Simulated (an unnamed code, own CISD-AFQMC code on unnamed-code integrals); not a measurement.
C2H5B, SMILES `C=BC` (charge 0, multiplicity 1).

Cartesian coordinates (Å):
```xyz
8

C      1.6256    -0.0302    -0.1055
B      0.2479     0.0222    -0.0770
C     -1.2774     0.0421    -0.0691
H      2.2506     0.7615     0.2931
H      2.1676    -0.8689    -0.5294
H     -1.6129    -0.8804    -0.5600
H     -1.6974     0.8733    -0.6396
H     -1.7043     0.0409     0.9359
```
Charge 0, spin multiplicity 1.

Frozen-core correlation energies in cc-pVDZ at a geometry from B3LYP-D3(BJ)/def2-TZVP, on an HF energy of -103.28732 Ha (<S^2> = 0.00). Wave-function levels are from the unnamed code, the walk from an own CISD-AFQMC code on the unnamed code integrals (time step 0.005/Ha, trial state from CCSD amplitudes, largest double 0.10).

```csv
level,correlation energy (mHa)
MP2,-353.9
CCSD,-393.9
CCSD(T),-406.5
```

What correlation energy does phaseless AFQMC give, and where does it lie among these levels?

-408.5 ± 0.4 mHa (one standard error). AFQMC minus each level: MP2 -54.6 mHa, CCSD -14.6 mHa, CCSD(T) -2.0 mHa.
